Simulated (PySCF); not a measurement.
A structure optimised at PBE-D3(BJ)/def2-SVP, used in a PySCF frequency run:

```
B
O 1 1.3652
H 2 0.9752 1 111.75
O 1 1.3692 2 120.19 3 1.95
H 4 0.9728 1 113.46 2 -178.21
S 1 1.8523 2 118.92 3 -178.00
Si 6 2.1540 1 99.74 2 5.49
H 7 1.4949 6 112.08 1 -53.08
H 7 1.4982 8 111.50 2 163.52
Cl 7 2.0821 8 108.40 9 118.67
```
Charge 0, spin multiplicity 1.

Write its SMILES and formula.

OB(O)S[SiH2]Cl, BClH4O2SSi

What are its rotational constants (standard atomic weights)?

3.0684, 1.0819, 0.91733 GHz
